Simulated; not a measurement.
Relaxations of different proposals for one formula. Al2(mu-Me)2H4. Multiplicity 1 throughout.

Atoms are numbered as in this geometry, which each start damages in one way:

```xyz
14

Al     1.2806    -0.0142     0.3606
Al    -1.2941     0.0120     0.3350
C      0.0346     1.6531    -0.2089
H      0.8857     2.3198     0.0136
H     -0.8440     2.2790     0.0329
H      0.0235     1.5758    -1.3160
H      1.6666    -0.0365     1.8611
H      2.4154    -0.0512    -0.7008
C     -0.0327    -1.6564    -0.2022
H     -0.8891    -2.3302    -0.0277
H      0.8356    -2.2816     0.0758
H      0.0294    -1.5607    -1.3042
H     -1.7028     0.0554     1.8285
H     -2.4086     0.0358    -0.7475
```
Charge 0, spin multiplicity 1.

A. all coordinates scaled by 0.88
B. bond C9-H10 stretched by 0.9 A
C. positions of Al2 and C3 exchanged
D. bond Al2-H14 stretched by 0.9 A

Question: Which candidates end with the intended bonds (PBE0/def2-TZVP, restricted)?

Answer: A, B, D. The others end as: C → lost Al–C, Al–C, Al–H, Al–H …; formed Al–H, Al–H, Al–H, Al–H … (bonds: 1 Al–Al, 2 Al–C, 6 Al–H, 1 C–C, 5 C–H).

|  | first stationary point | ΔE (kcal/mol) |
|---|---|---|
| A | minimum | 0.0 |
| B | minimum | 0.0 |
| C | minimum | 6.3 |
| D | minimum | 0.0 |

ΔE is the electronic energy of the final structure above the lowest one found. Bonds are judged by distance (1.2 times the sum of covalent radii, 1.32 for bridging hydrogen, 1.5 where pieces are held stiffly; atoms across a flat four-ring of two O, N, S or halogen bridges, and doubly bridged s-block atoms, are not joined). These are local relaxations, not a global search.
